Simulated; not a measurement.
An input for the program (SnPHO3 (Cc)):

```yaml
crystal:
  lattice:
    - [3.53785, -6.1734, 0.0]
    - [3.53785, 6.1734, 0.0]
    - [-2.4064519505, 0.0, 4.0161146174]
  atoms:
    - { symbol: Sn, position: [0.026838, 0.756082, 0.92827] }
    - { symbol: Sn, position: [0.756082, 0.026838, 0.42827] }
    - { symbol: H, position: [0.4331, 0.2763, 0.9096] }
    - { symbol: H, position: [0.2763, 0.4331, 0.4096] }
    - { symbol: P, position: [0.64276, 0.36444, 0.1078] }
    - { symbol: P, position: [0.36444, 0.64276, 0.6078] }
    - { symbol: O, position: [0.7543, 0.5957, 0.4172] }
    - { symbol: O, position: [0.5957, 0.7543, 0.9172] }
    - { symbol: O, position: [0.5821, 0.1453, 0.1731] }
    - { symbol: O, position: [0.1453, 0.5821, 0.6731] }
    - { symbol: O, position: [0.7951, 0.4087, 0.9209] }
    - { symbol: O, position: [0.4087, 0.7951, 0.4209] }
kpoints:
  mp_grid: { grid: [4, 4, 6] }
hamiltonian:
  xc: pbe
  pseudopotentials: { kind: paw, paw: { folder: soft_1 } }
scf:
  occupations: { method: fermi_dirac, width: 0.02 }
relax:
  f_tol: 0.02
  max_steps: 60
```

```sh
dft run input.yaml --threads 2 --pin off --max-ram 92160MiB --backend cuda --events-out ev --progress --plain --runs-dir out --devices 1 --max-vram 13GiB
```

Question: How long will it take on 1 × NVIDIA H100 80GB HBM3 (shared by 6 runs) with 2 threads of AMD EPYC 7R13 (Zen 3), shared host, and how much memory?

It took 36 s; on shared hardware allow 18 s to 73 s. Peak host memory was 0.98 GiB. The sizes that set the cost: 3423 plane waves a state, 34 irreducible k points and 53 SCF cycles.

[Paths, hosts, dates, memory and timing lines, banners, echoed tables and standing remarks are left out of the program output.]

[Logs are printed without paths, hosts, clocks, repeated set-up lines and the standing remarks that a program may print on its own settings, such as how far it seeks lower states.]

[Runs of the session that timed out or met a known fault of the program may be left out.]

[Cells called generated may have been cut or substituted from an entry of the Crystallography Open Database or the Materials Project.]

[Hosts, paths, dates, database ids (printed as entryN), source tags and the programs' standing remarks are cut or masked in the printed files.]
